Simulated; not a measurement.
Input and output of a self-consistent single point for InP (F-43m, 2 atoms in the cell) (unnamed code).

Method of the run: HSE06 (plane waves, PAW; the unnamed code).

```xyz
2
Lattice="0.0000 2.9115 2.9115 2.9115 0.0000 2.9115 2.9115 2.9115 0.0000" Properties=species:S:1:pos:R:3 pbc="T T T"
In     0.0000     0.0000     0.0000
P      1.4558     1.4558     1.4558
```

Reference input (self-consistent single point, DFT, PBE0, plane waves, default PAW files): basis.ecutwfc = 420 eV; kpoints.mp_grid.grid = 7 7 7; hamiltonian.xc = pbe0; hamiltonian.pseudopotentials = {kind: paw}, with the files named one by one; scf.occupations.method = gaussian; scf.occupations.width = 0.02 eV. This run's input differs from it in these lines:

Input for the unnamed code:
```diff
@@ -15,3 +15,3 @@
 hamiltonian:
-  xc: pbe0
+  xc: hse06
   pseudopotentials:
```

Output (repeated stretches shortened):

```
   [... inner SCF lines left out ...]
SCF 1 stopped early in 3 iterations: F = -6353.951954 eV  dr2 = 3.30e-5
Functional: x = pbe(κ = 0.804, μ = 0.2195149727645171) + 0.25 (exact − pbe) at short range (hse, ω = 0.20786987370883472 Å⁻¹), c = pbe(β = 0.06672455060314922); HSE06 as pw.x's `hse` composes it (authors' and Libxc's form: `xc: wpbeh`)
Exchange kernel: α = 0.2500, screened, ω = 0.2079 Å⁻¹, Wigner–Seitz truncation, v(0) = 1046.9197 eV·Å³, q-mesh 7×7×7, nearest image of the exchange supercell L = 28.82 Å, pair-density grid 18×18×18, without the augmentation charges, whose exchange [...]
SCF 2 stopped early in 5 iterations: F = -6358.493613 eV  dr2 = 2.83e-6
hybrid outer 1: dexx = +5.718e-3 eV, tail = 1.24e-5 eV
Exchange kernel: α = 0.2500, screened, ω = 0.2079 Å⁻¹, Wigner–Seitz truncation, v(0) = 1046.9197 eV·Å³, q-mesh 7×7×7, nearest image of the exchange supercell L = 28.82 Å, pair-density grid 18×18×18, without the augmentation charges, whose exchange [...]
SCF 3 converged in 4 iterations: F = -6358.493507 eV  dr2 = 9.16e-10
hybrid outer 2: dexx = +2.033e-7 eV, tail = 4.19e-9 eV, Δε = 1.35e-3 eV (about 3.73e-5 eV left of the loop's levels)
hybrid SCF converged: 2 outer / 9 inner (+3 warm-up), last move |dexx| = 2.03e-7 eV, tail = 4.19e-9 eV
Stability not checked (fock_operator)
Free energy (F): -6358.493507 eV
Frozen-core exchange: fock
Internal energy: -6358.493507 eV  (E = F + TS)
E sigma→0 (E₀):  -6358.493507 eV
Fermi energy:    7.635072 eV
--- Forces (eV/Å), atoms counted from 1 ---
  atom   1  In     0.00000000     0.00000000    -0.00000000
  atom   2  P     -0.00000000     0.00000000     0.00000000
--- Stress (GPa, compression-positive) ---
        3.045811      -0.000000      -0.000000
        0.000000       3.045811       0.000000
       -0.000000       0.000000       3.045811
  P = ⅓ Tr σ = 3.0458 GPa (30.458 kbar)
  The stress holds the Pulay correction. Without it, at fixed plane waves, as pw.x and ABINIT print it: P = 3.0078 GPa
```

The run converged, with 12 iterations in all over 3 SCF loops. Against the reference run the pressure goes from 2.84 to 3.05 GPa and the gap on the mesh goes from 2.219 to 1.616 eV.

The starting cell comes from a database of computed structures (which also holds hypothetical and non-ambient phases and stackings), without a prior relaxation at this level. Its lattice was rescaled by a random factor within 2.5 % of one. With a pressure of about 3 GPa the cell is away from its equilibrium volume at this level. The unnamed code's pressure includes its estimate of the finite-basis (Pulay) stress.

Cost on one core of a shared machine: roughly 70 s.
